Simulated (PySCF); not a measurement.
Gas-phase reaction: BH₂F + BF ⇌ BH + BHF₂

Method: PySCF energies plus ideal-gas RRHO corrections (1 bar). † marks an energy on the PBE0/def2-TZVP geometry and frequencies. CCSD(T) freezes the core. All species are closed-shell singlets. B3LYP is the form with VWN-RPA correlation. BH₂F: computed as isolated molecules; such fragments, hydroxides, amides, oligomers or adducts are transient or little studied in the gas. CCSD(T) isn't extrapolated to the basis-set limit; its ΔH°(298 K) is 119.3 kJ in def2-SVP and 120.0 kJ in def2-TZVPP. The harmonic model lacks anharmonicity and excited electronic states, which grow with temperature; levels with a mode under 35 cm⁻¹ are left out.

```
level                ΔE electronic, kJ  ΔH°(298 K), kJ  ΔS°(298 K), J/K  ΔG°(2000 K), kJ
-------------------  -----------------  --------------  ---------------  ---------------
B3LYP/def2-TZVP†                   138             132               -7              137
CCSD(T)/def2-SVP†                  125             119               -7              125
CCSD(T)/def2-TZVPP†                126             120               -7              125
HF/def2-TZVP†                      120             114               -7              119
PBE0/def2-SVP†                     135             129               -7              134
```
ΔH° is lowest at HF/def2-TZVP† and highest at B3LYP/def2-TZVP†. No reference value is set beside these.
